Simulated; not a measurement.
# YGeB in the AlB2 type: lattice stability ahead of a resistivity run, part 2 of 3

Question: is the lattice of YGeB in the AlB2 type stable, and if so, what are its coupling constant and resistivity?

DFT PBE, scalar-relativistic, plane waves, PAW; PAW set soft_1.

So far. Step 4 (Relaxation): The largest force is now zero by symmetry and the largest stress component 0.0016 GPa. Step 5 (Relaxing tightly for phonons): The largest force is now zero by symmetry and the largest stress component 0.0082 GPa, small enough for phonons. The relaxed cell has a = 3.645, c = 4.148 Å (conventional setting).

The structure was built from a prototype and need not be the compound's stable phase.

**6. Phonons: q 2×2×2, k 6×6×4**

Before any scattering is computed, the phonons show whether the structure is a minimum.

File input.yaml:

```yaml
crystal:
  lattice:
    - [3.6450578265, 0.0, 0.0]
    - [-1.8225289133, 3.156712676, 0.0]
    - [0.0, 0.0, 4.148147443]
  atoms:
    - { symbol: "Y", position: [0.0, 0.0, 0.0] }
    - { symbol: B, position: [0.3333333333, 0.6666666667, 0.5] }
    - { symbol: Ge, position: [0.6666666667, 0.3333333333, 0.5] }
kpoints:
  mp_grid: { grid: [6, 6, 4] }
hamiltonian:
  xc: pbe
  pseudopotentials: { kind: paw, paw: { folder: soft_1 } }
scf:
  occupations: { method: methfessel_paxton, width: 0.2 }
output:
  eigenvalues: true
phonons:
  method: dfpt
  qmesh: [2, 2, 2]
  temperatures: { t_max: 1000, t_step: 50 }
  qpath:
    path:
      - [[0.0, 0.0, 0.0], [0.5, 0.0, 0.0], [0.33333333, 0.33333333, 0.0], [0.0, 0.0, 0.0], [0.0, 0.0, 0.5], [0.5, 0.0, 0.5], [0.33333333, 0.33333333, 0.5], [0.0, 0.0, 0.5]]
      - [[0.5, 0.0, 0.5], [0.5, 0.0, 0.0]]
      - [[0.33333333, 0.33333333, 0.5], [0.33333333, 0.33333333, 0.0]]
    npoints: 10
```

Run with:

```sh
$ dft run input.yaml --threads 4 --pin off --max-ram 12288MiB --backend cpu --events-out ev --progress --plain --runs-dir out
```

Numbers of over 12 decimals in the logs are rounded to 6 here.

Log:

```text
Warning: phonons: the dynamical matrix that this run interpolates holds no multipole term above the dipole-dipole one, and a site of this crystal is no centre of inversion, so its interpolated transverse optical and acoustic branches and sound speeds can stay off near Gamma, and the density of states and the thermodynamics with them. What a run solves at a wave vector of phonons.qpoints, Gamma apart, where the deck admits one, is free of this, and under fd what a larger phonons.supercell samples
[...]
Crystal: 3 atoms, lattice volume = 47.730 Å³
Basis set: ecut = 420 eV, 913 PW (Γ), exchange–correlation on 50×50×60 points (8 copies of the dense FFT grid, shifted against one another)
Bands: 18, of which v1, the nominal top of the filled ones, is band 14 counted from 1 (13 counted from 0)
Symmetry: 12 space group operations
k-points: 21 of 144 (time reversal used)
[...]
SCF iter   1: F=—  HF=-8301.547740 eV  |F-HF|=—  |Δ(HF+E_count)|=         —  Δρ=4.80e-2  dr2=1.62e0  ethr=3.10e-3  ⟨swp⟩=5.0  Hψ=1622  notcnv=0
[...]
SCF iter  10: F=-8301.009218 eV  HF=-8301.009218 eV  |F-HF|=1.82e-12  |Δ(HF+E_count)|=  8.91e-11  S|Δr|=    0.00e0  Δρ=1.26e-7  dr2=3.43e-12  ethr=1.00e-12  ⟨swp⟩=5.3  Hψ=1474  notcnv=0
SCF 1 converged in 10 iterations: F = -8301.009218 eV  dr2 = 3.43e-12
[...]
SCF iter   1: F=—  HF=-8301.009218 eV  |F-HF|=—  |Δ(HF+E_count)|=         —  Δρ=8.54e-7  dr2=2.52e-10  ethr=1.44e-7  ⟨swp⟩=2.9  Hψ=2657  notcnv=0
eigensolver tolerance schedule: the retry pair's looser diagonalisation over-reported the residual by 159943.71 of it (diagonalisation noise at an unbounded share of the residual, at the tolerance the schedule requests for it); recorded, not acted on — ethr = c·dr2/N_el stays at c = 1.0e-1
[...]
SCF iter   2: F=—  HF=-8301.009218 eV  |F-HF|=—  |Δ(HF+E_count)|=   1.81e-8  S|Δr|=    0.00e0  Δρ=6.62e-7  dr2=2.29e-10  ethr=1.00e-12  ⟨swp⟩=3.1  Hψ=952  notcnv=0
[...]
SCF iter   5: F=-8301.009218 eV  HF=-8301.009218 eV  |F-HF|=1.82e-12  |Δ(HF+E_count)|=  1.82e-12  S|Δr|=    0.00e0  Δρ=5.93e-8  dr2=1.44e-12  ethr=1.00e-12  ⟨swp⟩=2.2  Hψ=759  notcnv=0
SCF 2 converged in 5 iterations: F = -8301.009218 eV  dr2 = 1.44e-12
phonons: the bands overlap, so this run is a metal and interpolates without the dipole-dipole term. If the crystal is really an insulator or semiconductor, its LO-TO splitting is missing
NSCF: frozen V_eff on 21 k-points
[...]
DFPT response loops at q = (0, 0, 0) (fractional): preconditioner auto → Kerker (q_TF=auto, 2.496 Å⁻¹) (partly filled bands, converged f_vac=0.000); β = 1.00, the filter's whole step (`scf.mixing.beta` (0.50) is not read by the response loops under this deck's `scf.mixing.preconditioner`; to damp them name `kerker` or `kerker_dos`, under which they read `scf.mixing.beta`, and type it under 1.00, their step now; both keys bind the ground state too); Broyden in place of MSR1
[...]
SCF converged after 10 iterations
Stability not checked: this state was not tested for a lower state beside it, because cold or Methfessel-Paxton smearing, or corrected tetrahedra, fill the levels in a way that the test cannot read (fill_not_monotonic; see scf.lower_state_search)
Free energy (F): -8301.009218 eV
[...]
Internal energy: -8301.008963 eV  (E = F + TS)
E sigma→0 (E₀):  -8301.009154 eV
Entropy (-TS):   -0.000256 eV (-0.085 meV/atom)
Fermi energy:    12.964834 eV
[...]
--- Band table (eV; the first three rows and the last of 21) ---
  k-point 0: bands = [... 10 lower, 10.1268, 10.7060, 10.7060, 11.4679, 14.2752, 15.9405, 15.9405, 16.3708]
  k-point 1: bands = [... 10 lower, 8.1394, 11.0158, 11.0158, 13.3600, 14.3064, 14.3064, 14.5870, 15.6089]
  k-point 2: bands = [... 10 lower, 6.8884, 11.4339, 11.4339, 13.6554, 13.6554, 14.5908, 14.5908, 14.8294]
  k-point 20: bands = [... 10 lower, 4.6606, 7.8334, 10.4527, 10.8491, 16.1920, 17.0558, 17.5057, 17.5904]
--- Phonons (Γ-DFPT): 6 representative perturbations + reference (Σ response iterations 18) ---
  ASR residual: 4.285e-5 → 0.000e0 eV/Å²; symmetrization residual: 4.998e-6 eV/Å²
  ASR residual per site (eV/Å²): 3.92e-5 4.29e-5 1.47e-5
  Γ frequencies (cm⁻¹): -153.77 0.00 0.00 0.00 198.74 198.74 228.31 583.13 583.13
--- Phonons (arbitrary-q DFPT): 4 irreducible q on the 2×2×2 mesh ---
  q = [0.0000, 0.0000, 0.0000] (star 1, of the zone-centre solve; hermiticity 6.60e-7, symmetrization 6.04e-11): -153.77 -0.00 -0.00 0.00 198.74 198.74 228.31 583.13 583.13
  q = [0.0000, 0.0000, -0.5000] (star 1, 6 solved perturbations in 180 linear systems a pass and spin channel, the states on 39 of 144 k-point pairs; hermiticity 2.45e-8, symmetrization 4.79e-10): 142.50 142.50 143.14 143.14 143.61 164.15 212.19 600.53 600.53
  q = [0.0000, -0.5000, 0.0000] (star 3, 9 solved perturbations on 39 of 144 k-point pairs; hermiticity 1.33e-7, symmetrization 9.25e-11): 113.95 116.19 179.21 182.11 190.01 193.21 266.90 557.70 592.98
[...]
sum rule: each row above includes the acoustic sum rule's correction from the zone centre's row sums; it moved no ω² by more than (1.04 cm⁻¹)²
  mesh force constants: q→R imaginary residual 1.21e-17; ASR residual 4.285e-5 → 0.000e0 eV/Å²; symmetrization residual 1.066e-14 eV/Å²
  interpolated dispersion: 93 rows × 9 modes
  density of states and harmonic sums: on the 20×20×16 q-mesh, interpolated from the force constants of a 2×2×2 supercell (no non-analytic term)
  largest difference from the sums on the solved wave vectors: F 8.13e-2 eV, S 1.17e-4 and C_V 3.59e-5 eV/K
  zero-point energy: 0.147277 eV/cell   skipped modes (ω ≤ 0): 47, of them read as no rigid motion or as one in doubt: 44 (8.547e-2 modes/cell left out, lowest -153.77 cm⁻¹)   left out of the sums: 9.55e-3 of the cell's modes: C_V's classical limit lies that fraction below 3 k_B per atom; for a crystal, a wire or a layer, F and S can be off by more, and a phonons.interpolated_qmesh denser along its periods is the remedy for the sampling
```

Elapsed: 34 s, on 4 threads of Arm Neoverse V1, shared host; peak memory 0.48 GiB.

In the SCF lines HF is the Harris–Foulkes energy and dr2 the Hartree energy of the density residual, in eV; the loop may stop once dr2 is under the threshold and the program's other checks hold. Hψ counts applications of the Hamiltonian.

Numbers from this step:

```
share of imaginary modes in the plain interpolation between solved wavevectors : 0.0098
highest frequency, solved or plainly interpolated                              : 600.5 cm⁻¹
```

Solved on the 2×2×2 mesh alone; all other wavevectors are interpolated. The phonon branches at the labelled points (cm⁻¹):

```tsv
point	branch 1	branch 2	branch 3	branch 4	branch 5	branch 6	branch 7	branch 8	branch 9
Γ	-154	0	0	0	199	199	228	583	583
halfway	-56	93	103	148	191	219	223	571	588
M	114	116	179	182	190	193	267	558	593
halfway	128	137	176	181	191	202	263	562	588
K	145	156	170	176	192	210	259	566	582
halfway	42	113	118	152	196	215	229	570	587
Γ	-154	0	0	0	199	199	228	583	583
halfway	27	78	78	105	184	184	221	592	592
A	142	142	143	143	144	164	212	600	600
halfway	126	148	153	157	191	217	239	589	590
L	128	151	163	172	206	271	273	572	578
halfway	126	136	165	206	209	264	276	567	579
H	125	130	167	211	240	249	280	563	578
halfway	125	138	156	178	197	225	247	584	588
A	142	142	143	143	144	164	212	600	600
jump to L	128	151	163	172	206	271	273	572	578
halfway	124	136	168	188	195	231	270	568	583
M	114	116	179	182	190	193	267	558	593
jump to H	125	130	167	211	240	249	280	563	578
halfway	131	150	160	195	229	240	255	564	580
K	145	156	170	176	192	210	259	566	582
```

The phonon branches as a text plot (rows in cm⁻¹):

```
    585 |********************************************************
    553 |    ***********                   *****        *********
    522 |
    490 |
    459 |
    428 |
    396 |
    365 |
    333 |
    302 |
    270 |     ********                 **********     ***********
    239 |*** *        *** *****      ***     *******    *   ***
    208 |****************************************** *************
    176 |   ***********        ******************************* **
    145 |   * *   ********      **************************  *****
    113 |  ********   *** *    **   ****************  ********
     82 | * *          * **    *
     50 |*** *          *  *  *
     19 |*                 * * *
    -12 |                   *
    -44 |   *
    -75 |                *
   -107 |  *              *   *
   -138 |**                ***
         Γ      M   K       Γ     A      L   H      A|L   M|H   K
```

Among the solved wavevectors the lowest mode, translations apart, is -154 cm⁻¹, imaginary.

**7. Phonons: q 3×3×2, k 9×9×6**

An imaginary mode on so few k-points may come from the sampling, so the phonons are repeated with another q and k mesh.

Edit input.yaml of step 6 so:

```diff
@@ -10,3 +10,3 @@
 kpoints:
-  mp_grid: { grid: [6, 6, 4] }
+  mp_grid: { grid: [9, 9, 6] }
 hamiltonian:
@@ -20,3 +20,3 @@
   method: dfpt
-  qmesh: [2, 2, 2]
+  qmesh: [3, 3, 2]
   temperatures: { t_max: 1000, t_step: 50 }
```

Log:

```text
[...]
Crystal: 3 atoms, lattice volume = 47.730 Å³
Basis set: ecut = 420 eV, 913 PW (Γ), exchange–correlation on 50×50×60 points (8 copies of the dense FFT grid, shifted against one another)
Bands: 18, of which v1, the nominal top of the filled ones, is band 14 counted from 1 (13 counted from 0)
Symmetry: 12 space group operations
k-points: 48 of 486 (time reversal used)
[...]
SCF iter   1: F=—  HF=-8301.584826 eV  |F-HF|=—  |Δ(HF+E_count)|=         —  Δρ=4.80e-2  dr2=1.62e0  ethr=3.10e-3  ⟨swp⟩=5.0  Hψ=3609  notcnv=0
[...]
SCF iter  10: F=-8301.041422 eV  HF=-8301.041422 eV  |F-HF|=3.64e-12  |Δ(HF+E_count)|=  7.09e-11  S|Δr|=    0.00e0  Δρ=1.17e-7  dr2=2.77e-12  ethr=1.00e-12  ⟨swp⟩=5.7  Hψ=3443  notcnv=0
the search or the solves at the SCF's close seem to have found levels that the self-consistency loop had missed (the run counts 1). By its estimate they hold under 1e-12 electrons; where the run keeps them, the occupations were computed again with them
SCF 1 converged in 10 iterations: F = -8301.041422 eV  dr2 = 2.77e-12
[...]
SCF iter   5: F=-8301.041422 eV  HF=-8301.041422 eV  |F-HF|=1.82e-12  |Δ(HF+E_count)|=  7.28e-12  S|Δr|=    0.00e0  Δρ=1.08e-7  dr2=4.10e-12  ethr=1.00e-12  ⟨swp⟩=1.2  Hψ=1932  notcnv=0
SCF 2 converged in 5 iterations: F = -8301.041422 eV  dr2 = 4.10e-12
[...]
SCF converged after 10 iterations
[...]
Free energy (F): -8301.041422 eV
[...]
Internal energy: -8301.041099 eV  (E = F + TS)
E sigma→0 (E₀):  -8301.041341 eV
Entropy (-TS):   -0.000322 eV (-0.107 meV/atom)
Fermi energy:    13.358819 eV
[...]
--- Band table (eV; the first three rows and the last of 48) ---
  k-point 0: bands = [... 10 lower, 10.1247, 10.6998, 10.6998, 11.4712, 14.2721, 15.9365, 15.9365, 16.3700]
  k-point 1: bands = [... 10 lower, 8.9053, 10.8449, 10.8449, 12.6198, 14.4153, 14.8118, 14.8118, 16.1122]
  k-point 2: bands = [... 10 lower, 7.4938, 11.1973, 11.1973, 13.9341, 13.9341, 14.0465, 14.7886, 15.1158]
  k-point 47: bands = [... 10 lower, 4.6532, 7.8225, 10.4561, 10.8526, 16.1859, 17.0530, 17.5023, 17.5929]
[...]
ASR residual: 3.878e-5 → 0.000e0 eV/Å²; symmetrization residual: 1.764e-6 eV/Å²
  ASR residual per site (eV/Å²): 3.56e-5 3.88e-5 6.83e-6
  Γ frequencies (cm⁻¹): -117.25 0.00 0.00 0.00 196.61 196.61 240.09 586.44 586.44
--- Phonons (arbitrary-q DFPT): 6 irreducible q on the 3×3×2 mesh ---
[...]
interpolated dispersion: 93 rows × 9 modes
[...]
```

The job ended after 2.5 min (4 threads; peak memory 0.74 GiB).

Numbers from this step:

| Property | Result |
| --- | --- |
| share of imaginary modes in the plain interpolation between solved wavevectors | 0.0044 |
| highest frequency, solved or plainly interpolated | 613.3 cm⁻¹ |

Solved on the 3×3×2 mesh alone; all other wavevectors are interpolated. Phonon branches along the path, in cm⁻¹:

```tsv
point	branch 1	branch 2	branch 3	branch 4	branch 5	branch 6	branch 7	branch 8	branch 9
Γ	-117	0	0	0	197	197	240	586	586
halfway	62	91	114	145	196	219	231	579	593
M	117	126	177	191	200	212	267	571	597
halfway	133	143	175	188	206	211	264	560	607
K	152	162	173	182	208	210	262	552	613
halfway	86	109	130	151	200	225	228	575	597
Γ	-117	0	0	0	197	197	240	586	586
halfway	79	79	80	106	183	183	227	588	588
A	142	142	144	144	153	154	218	590	590
halfway	122	141	154	162	193	221	231	587	588
L	120	151	166	171	211	261	272	576	582
halfway	121	137	166	205	214	265	273	546	602
H	122	134	168	216	241	247	285	529	608
halfway	120	133	157	182	199	227	238	574	597
A	142	142	144	144	153	154	218	590	590
jump to L	120	151	166	171	211	261	272	576	582
halfway	118	140	171	191	199	235	271	576	587
M	117	126	177	191	200	212	267	571	597
jump to H	122	134	168	216	241	247	285	529	608
halfway	132	154	163	200	230	247	258	541	611
K	152	162	173	182	208	210	262	552	613
```

The phonon branches as a text plot (rows in cm⁻¹):

```
    598 |*******************************  ************  *********
    568 |   ******** ******            ****      **   ******
    537 |           *                      ******           *****
    507 |
    476 |
    446 |
    415 |
    385 |
    355 |
    324 |
    294 |                                   ***             *
    263 |     *********                ****** ***     ***********
    233 |******       ******************    **** *****  **  ****
    202 |**********************      ***************  ********* *
    172 |    ***********       *** ******************************
    141 |   **  **********      *************************** *****
    111 |  *******    *****    **    **************   *******
     81 | * **          ***    *
     50 |****            * *  *
     20 |*                 * *
    -11 |                   *
    -41 |                 *
    -72 |  *                  *
   -102 |**                ***
         Γ      M   K       Γ     A      L   H      A|L   M|H   K
```

The modes has structure finer than the step of the table below, so its rows give means over 25 cm⁻¹, whole bins alone (the curve runs from -127 to 641 cm⁻¹). Peaks (cm⁻¹: height): B 225.6: 0.0176, 593.0: 0.0475; Ge 119.3: 0.0210, 201.5: 0.0272, 259.5: 0.0213, 588.2: 0.00391; Y 119.3: 0.0229, 162.8: 0.0346.

Phonopy on the run's constants, 17x17x13 mesh, Gaussian sigma 5.5 cm⁻¹. Modes against wavenumber; means over each step; values in 1/cm⁻¹/cell:

```tsv
wavenumber (cm⁻¹)	B	Ge	Y
-100	2.4e-4	7.9e-5	0
-75	2.5e-4	1.2e-4	0
-50	2.9e-4	2.0e-4	7.9e-6
-25	1.5e-4	1.4e-4	1.8e-5
0	2.8e-5	4.3e-5	2.2e-5
25	1.3e-4	3.2e-4	2.5e-4
50	4.1e-4	0.00120	0.00101
75	7.9e-4	0.00306	0.00280
100	0.00158	0.00860	0.00869
125	0.00261	0.0166	0.0207
150	0.00360	0.0103	0.0309
175	0.00300	0.0123	0.0246
200	0.00455	0.0247	0.0183
225	0.0149	0.0148	0.00823
250	0.00927	0.0158	0.00343
275	0.00318	0.00667	0.00106
300	7.2e-5	4.8e-6	3.7e-6
325	0	0	0
350	0	0	0
375	0	0	0
400	0	0	0
425	0	0	0
450	0	0	0
475	0	0	0
500	3.4e-7	0	0
525	0.00101	9.3e-6	0
550	0.0104	3.2e-4	0
575	0.0285	0.00229	0
600	0.0334	0.00234	0
625	0.00164	9.9e-5	0
```

No LO-TO term; unit eigenvectors of the mass-weighted matrix. The modes at Γ (shares of kinetic energy by element, %) (negative means imaginary):

```tsv
mode	frequency (cm⁻¹)	symmetry	Y %	B %	Ge %
1	-117.3	A2''	1	80	20
2	0.0	unnamed	52	6	42
3	0.0	unnamed	52	6	42
4	0.0	unnamed	52	6	42
5	196.6	E'	48	5	46
6	196.6	E'	48	5	46
7	240.1	A2''	48	14	38
8	586.4	E'	0	88	11
9	586.4	E'	0	88	11
```

Displacements in mode 1 (-117.3 cm⁻¹), the largest set to 1:
```
Y1   0.00  0.00  0.03
B2   0.00  0.00  1.00
Ge3  0.00  0.00 -0.19
```

Displacements in mode 8 (586.4 cm⁻¹), the largest set to 1:
```
Y1  -0.01 -0.01  0.00
B2   1.00  0.85  0.00
Ge3 -0.14 -0.12  0.00
```

Among the solved wavevectors the lowest mode, translations apart, is -117 cm⁻¹, imaginary.

(Part 2 of 3 ends here.)

[Logs are printed without paths, hosts, clocks, repeated set-up lines and the standing remarks that a program may print on its own settings, such as how far it seeks lower states.]

[Hosts, paths, dates, database ids (printed as entryN), source tags and the programs' standing remarks are cut or masked in the printed files.]
